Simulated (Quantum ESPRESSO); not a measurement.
Entries from a set of simulations; values are calculated unless marked as measured.

**MnCo: energy against a fixed spin moment**

It takes space group Pm-3m (No. 221, cubic). Conventional cell: a = 2.854 Å, b = 2.854 Å, c = 2.854 Å, α = 90.00°, β = 90.00°, γ = 90.00°. Nearest to Mn lie 8 Co at 2.47 Å. Nearest to Co lie 8 Mn at 2.47 Å. Farther neighbours are not listed.

```
Mn Co
1.0
     2.85360    0.00000    0.00000
     0.00000    2.85360    0.00000
     0.00000    0.00000    2.85360
Mn Co
1 1
Cartesian
  0.0000 0.0000 0.0000
  1.4268 1.4268 1.4268
```

```yaml
method: PBE; plane waves with GBRV 1.5 PBE potentials, no spin-orbit coupling (and 1 further level or step)
program: Quantum ESPRESSO 7.5
settings_of_one_run: GBRV 1.5 PBE, potential files Mn: mn_pbe_v1.5.uspp.F.UPF, Co: co_pbe_v1.2.uspp.F.UPF, cutoff 544.23 eV, 10×10×10 k-mesh, 26 bands, fermi-dirac occupations, smearing width 0.05 eV, collinear spin, SCF threshold 4.00e-9, starting moments 3.5 2 μB
cost: 9 runs, 4.3 min in all on 2 MPI ranks of Arm Neoverse V1, shared host (the runs of this entry)
notes: The run is spin-polarised, with a total moment of 4.05 μB a cell (absolute 4.22). All runs start parallel; opposed orders may lie lower.
moment_of_the_free_run: 4.05 μB a cell
energy_at_zero_total_moment: 913 meV a cell over the lowest
delta_e_delta_m2_from_the_lowest_point_to_4p55_and_to_3p64_mu_b: 368 and 609 meV/μB²
```

At zero total moment the site moments vanish, so the 913 meV a cell is the energy of forming them. The points show one minimum alone.

[Logs and program files are shortened in this print: banners, set-up blocks, solver, clock and traceback lines can be left out without a mark of their own.]

[Logs are printed without paths, hosts, clocks, repeated set-up lines and the standing remarks that a program may print on its own settings, such as how far it seeks lower states.]

[Hosts, paths, dates, database ids (printed as entryN), source tags and the programs' standing remarks are cut or masked in the printed files.]

[Where a cell is said to come from a database of computed structures, the database is the Materials Project.]
